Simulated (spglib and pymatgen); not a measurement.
Sm$_{4}$S$_{3}$N$_{2}$ structure problem

```
CELL_PARAMETERS angstrom
      6.62608    -1.96419     0.00000
      6.62608     1.96419     0.00000
     -6.37275     0.00000     7.90314
ATOMIC_POSITIONS crystal
  Sm 0.75587 0.75587 0.64691
  Sm 0.24413 0.24413 0.35309
  Sm 0.43683 0.43683 0.14415
  Sm 0.56317 0.56317 0.85585
  S  0.00000 0.00000 0.00000
  S  0.16969 0.16969 0.78103
  S  0.83031 0.83031 0.21897
  N  0.64575 0.64575 0.36032
  N  0.35425 0.35425 0.63968
```

Problem. Give the reciprocal lattice vectors (with 2π) and the volume of the Brillouin zone.

Solution. rows in 1/Å:
```
 0.4741  -1.5994   0.3823
 0.4741   1.5994   0.3823
 0.0000   0.0000   0.7950
```

Zone volume 1.206 Å⁻³.

Problem. How many irreducible k-points remain of a Γ-centred 6×6×3 mesh, with time reversal?

Solution. 34 of 108.

Coordinates from mp-3062 of the Materials Project (computed, not measured). Analysis: spglib and pymatgen, 0.01 Å.
